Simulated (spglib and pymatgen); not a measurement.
Total pair distribution g(r) of the ideal crystal, all pairs weighted alike, broadened by a Gaussian of σ = 0.08 Å:

```
r (Å) | g(r)
      1.6 |  0.00
      1.7 |  0.01
      1.8 | ### 0.26
      1.9 | ############### 1.45
      2.0 | ########################## 2.51
      2.1 | ################# 1.69
      2.2 | #### 0.40
      2.3 | ## 0.18
      2.4 | ####### 0.67
      2.5 | ######## 0.78
      2.6 | ###### 0.63
      2.7 | ############# 1.27
      2.8 | ######################### 2.49
      2.9 | ############################## 2.95
      3.0 | ################### 1.83
      3.1 | ###### 0.59
      3.2 | ## 0.22
      3.3 | ### 0.29
      3.4 | ##### 0.54
      3.5 | ######### 0.90
      3.6 | ######## 0.81
      3.7 | ########### 1.04
      3.8 | ########## 1.00
      3.9 | ######## 0.79
      4.0 | ######### 0.83
      4.1 | ########## 0.94
      4.2 | ############ 1.19
      4.3 | ######### 0.88
      4.4 | ###### 0.62
      4.5 | ######## 0.76
      4.6 | ############ 1.18
      4.7 | ############## 1.33
      4.8 | ############ 1.21
      4.9 | ############ 1.23
      5.0 | ############### 1.45
      5.1 | ############## 1.41
      5.2 | ############ 1.23
      5.3 | ######## 0.76
      5.4 | ###### 0.62
      5.5 | ####### 0.71
      5.6 | ############ 1.13
      5.7 | ############### 1.45
      5.8 | ######### 0.92
      5.9 | ######### 0.87
      6.0 | ############# 1.23
```

Which structure gives this pair distribution?
A. Sn2OF5, C2/m (No. 12), a = 9.1877 Å, b = 6.6919 Å, c = 8.3231 Å, α = γ = 90.00°, β = 116.51°
B. MnSnO3, R-3, hexagonal axes (No. 148), a = b = 5.3779 Å, c = 14.4392 Å, α = β = 90.00°, γ = 120.00°
C. Sr2SnO4, I4/mmm (No. 139), a = b = 4.0642 Å, c = 12.6371 Å, α = β = γ = 90.00°
D. AgSnF6, P-1 (No. 2), a = 5.1172 Å, b = 5.1787 Å, c = 5.6325 Å, α = 65.46°, β = 89.16°, γ = 60.94°

A, Sn2OF5, C2/m (No. 12), a = 9.1877 Å, b = 6.6919 Å, c = 8.3231 Å, α = γ = 90.00°, β = 116.51°

Other candidates: AgSnF6, DFT-relaxed, Materials Project mp-10809; MnSnO3, DFT-relaxed, Materials Project mp-20569; Sr2SnO4, DFT-relaxed, Materials Project mp-3376.

Structure: Materials Project mp-29590, relaxed with DFT. Analysis: spglib and pymatgen, 0.01 Å.
